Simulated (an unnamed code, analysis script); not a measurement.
# Co3Sn2S2: E(M) from dE/dM

For Co3Sn2S2, rebuild E(M) from the holding fields alone, and find where a free run should settle.

Calculated with the unnamed code; PBE, PAW set soft_2.

## 1. The structure

The structure is trigonal, space group R-3m (No. 166). The conventional cell has a = 5.357 Å, b = 5.357 Å, c = 13.127 Å, α = 90.00°, β = 90.00°, γ = 120.00°. Nearest to Co lie 2 S at 2.17 Å. Sn has 6 Co at 2.68 Å and 2 S at 2.85 Å nearest. Nearest to Sn lie 6 Co at 2.68 Å and 6 S at 3.16 Å. Nearest to S lie 3 Co at 2.17 Å and 4 Sn at 2.85 to 3.16 Å. Farther neighbours and most contacts between anions are not listed.

The cell of this run holds 7 atoms, 3 of them with a starting moment; values «a cell» refer to the cell of the run in question.

## 2. One of the runs

input.yaml

```yaml
crystal:
  lattice:
    - [2.678695, 1.5465452793, 4.3758]
    - [-2.678695, 1.5465452793, 4.3758]
    - [0.0, -3.0930905587, 4.3758]
  atoms:
    - { symbol: Co, position: [0.0, 0.0, 0.5], spin: 0.1666 }
    - { symbol: Co, position: [0.5, 0.0, 0.0], spin: 0.1667 }
    - { symbol: Co, position: [0.0, 0.5, 0.0], spin: 0.1667 }
    - { symbol: Sn, position: [0.5, 0.5, 0.5] }
    - { symbol: Sn, position: [0.0, 0.0, 0.0] }
    - { symbol: S, position: [0.283, 0.283, 0.283] }
    - { symbol: S, position: [0.717, 0.717, 0.717] }
magnetization:
  spin_polarized: true
  initial_magnetization: 0.5
  spin_locking: { lock_magnetization: hard }
kpoints:
  mp_grid: { grid: [9, 9, 9] }
hamiltonian:
  xc: pbe
scf:
  occupations: { method: fermi_dirac, width: 0.05 }
  max_iter: 120
  convergence: { dr2_threshold: 1.0e-08 }
basis:
  ecutwfc: 420.0
```

Run with:

```bash
> dft run input.yaml --threads 1 --pin off --max-ram 2560MiB --backend cpu --events-out ev --progress --plain --runs-dir out
```

Numbers of over 12 decimals in the logs are rounded to 6 here.

Output:

```text
Engine: dft, aarch64-unknown-linux-gnu
Pseudopotentials: kind: paw
Pseudopotential: Co, paw, valence charge 17, recommended cutoff 420 eV (normal), Co.paw
Pseudopotential: Sn, paw, valence charge 14, recommended cutoff 420 eV (normal), Sn.paw
Pseudopotential: S, paw, valence charge 6, recommended cutoff 420 eV (normal), S.paw
Functional definition: PBE
  parameter kappa = 0.804
[...]
E_nonlocal   = 1367.909173
  E_hartree    = 6150.036746
  E_xc         = -1437.947929
  E_vxc        = -985.467715  (∫ρ·V_xc dr)
  E_paw        = -14030.778433  (= ΣΔE_a)
  E_vpaw       = -2206.842768  (= ΣTr[D̂ρ^β])
  E_aug_tail   = 0.000308  (compensation charges beyond the density's cutoff)
  E_ewald      = -9844.246716
  E_smearing   = -0.043900  (= −TS)
  E_closure    = 0.000000  (closes the sum)
  Σ components = -29233.375370   (vs F -29233.375370, Δ=0.00e0)
[key lines of the parts left out:]
SCF converged after 16 iterations
Magnetization: 0.5000 μB (45.7500 up, 45.2500 down)
Free energy (F): -29233.375370 eV
Fermi energy:    14.145164 (↑ 14.104015, ↓ 14.186314) eV
```

It took 6.9 min on 1 thread of Arm Neoverse N1, shared host; peak memory 1.6 GiB.

## 3. The table

The runs differ in the fixed total moment M alone. Energies count from a run without spin. The field is B = (E_F↑ − E_F↓)/2μB.

| M (μB a cell) | E (meV a cell) | B (T) |
| --- | --- | --- |
| 0.5 | -12.20 | -711 |
| 1 | -28.62 | 1013 |
| 1.5 | 57.33 | 3471 |
| 2 | 161.77 | 3686 |
| 2.5 | 269.72 | 3803 |
| 3 | 386.17 | 4356 |
| 3.5 | 531.30 | 5803 |
| 4 | ? | 7731 |
| 4.5 | 980.62 | 10043 |

Wanted: E at M = 4 μB.

## 4. The relation

Moving δN electrons from the down to the up channel costs (E_F↑ − E_F↓) δN and raises M by 2 μB δN, so dE/dM = (E_F↑ − E_F↓)/2μB = B, and one tesla is 0.05788 meV per μB. Between neighbours the trapezoid rule gives ΔE ≈ ½ (B₁ + B₂) ΔM × 0.05788:

| from M | to M | ΔE by the rule (meV) | ΔE of the runs (meV) |
| --- | --- | --- | --- |
| 0.5 | 1 | 4.38 | -16.42 |
| 1 | 1.5 | 64.90 | 85.94 |
| 1.5 | 2 | 103.57 | 104.45 |
| 2 | 2.5 | 108.38 | 107.95 |
| 2.5 | 3 | 118.07 | 116.45 |
| 3 | 3.5 | 147.00 | 145.13 |
| 3.5 | 4 | 195.85 | ? |
| 4 | 4.5 | 257.20 | ? |

So E(4) ≈ 531.30 + ½ × (5803 + 7731) × 0.5 × 0.05788 = 727.1 meV.

## 5. Where the field vanishes

B changes sign from negative to positive between 0.5 and 1 μB, a minimum of E. Linear interpolation puts B = 0 at M = 0.5 + 711 × 0.5 / 1724 = 0.706 μB.

## 6. Summary of results

```json
{"predicted energy": "727 meV", "computed energy": "726 meV", "moment at B = 0, by hand and by a free run": "0.706 and 0.968 μB"}
```

In words: The rule predicts 727.1 meV, and the run gave 726.1 meV; the trapezoid rule takes B as linear between the points. A free run settled at 0.968 μB, against 0.706 μB by hand. Only parallel starts were used; spin–orbit coupling and spin fluctuations are left out. Energies are free energies at a smearing of 0.05 eV, and with partly filled levels differences shift, at times strongly, as the smearing goes to zero.

[Logs and program files are shortened in this print: banners, set-up blocks, solver, clock and traceback lines can be left out without a mark of their own.]

[Logs are printed without paths, hosts, clocks, repeated set-up lines and the standing remarks that a program may print on its own settings, such as how far it seeks lower states.]

[Hosts, paths, dates, database ids (printed as entryN), source tags and the programs' standing remarks are cut or masked in the printed files.]
